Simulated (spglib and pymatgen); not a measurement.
```yaml
crystal:
  lattice:
    - [5.86467, 0.00000, 0.00000]
    - [-2.93233, 5.07895, 0.00000]
    - [0.00000, 0.00000, 14.87637]
  atoms:
    - { symbol: Nb, position: [0.00000, 0.00000, 0.25000] }
    - { symbol: Nb, position: [0.00000, 0.00000, 0.75000] }
    - { symbol: Nb, position: [0.66667, 0.33333, 0.75000] }
    - { symbol: Nb, position: [0.33333, 0.66667, 0.25000] }
    - { symbol: Nb, position: [0.66667, 0.33333, 0.25000] }
    - { symbol: Nb, position: [0.33333, 0.66667, 0.75000] }
    - { symbol: Pb, position: [0.00000, 0.00000, 0.50000] }
    - { symbol: Pb, position: [0.00000, 0.00000, 0.00000] }
    - { symbol: S, position: [0.00000, 0.66398, 0.64566] }
    - { symbol: S, position: [0.00000, 0.33602, 0.35434] }
    - { symbol: S, position: [0.33602, 0.00000, 0.14566] }
    - { symbol: S, position: [0.66398, 0.00000, 0.85434] }
    - { symbol: S, position: [0.33602, 0.33602, 0.64566] }
    - { symbol: S, position: [0.66398, 0.66398, 0.35434] }
    - { symbol: S, position: [0.00000, 0.33602, 0.14566] }
    - { symbol: S, position: [0.00000, 0.66398, 0.85434] }
    - { symbol: S, position: [0.66398, 0.00000, 0.64566] }
    - { symbol: S, position: [0.33602, 0.00000, 0.35434] }
    - { symbol: S, position: [0.66398, 0.66398, 0.14566] }
    - { symbol: S, position: [0.33602, 0.33602, 0.85434] }
```

### Question
Give the reciprocal lattice vectors (with 2π) and the volume of the Brillouin zone.

### Answer
rows in 1/Å:
```
1.0714  0.6186  0.0000
0.0000  1.2371  0.0000
0.0000  0.0000  0.4224
```

Zone volume 0.5598 Å⁻³.

### Question
Reduce the Γ-centred 5×5×2 Monkhorst–Pack mesh by symmetry and time reversal: how many points are left?

### Answer
10 of 50.

Coordinates from mp-21852 of the Materials Project (computed, not measured). By spglib and pymatgen, symprec 0.01 Å.
